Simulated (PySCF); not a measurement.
A structure optimised at B3LYP-D3(BJ)/def2-SVP, used in a PySCF frequency run:

```
Nb
C 1 2.1275
H 2 1.1029 1 110.45
H 2 1.1029 3 108.62 1 -121.27
H 2 1.1053 3 109.77 4 -120.03
S 1 2.1381 2 103.10 3 -60.09
Cl 1 2.2972 2 106.93 3 -177.11
Cl 1 2.2972 2 106.93 3 56.93
```
Charge 0, spin multiplicity 1.

Task: Write its SMILES, formula and point group.

Result: [CH3][Nb](=[S])([Cl])[Cl], CH₃Cl₂NbS, Cs

Task: What are its rotational constants (standard atomic weights)?

Result: 1.5817, 1.3312, 1.0385 GHz
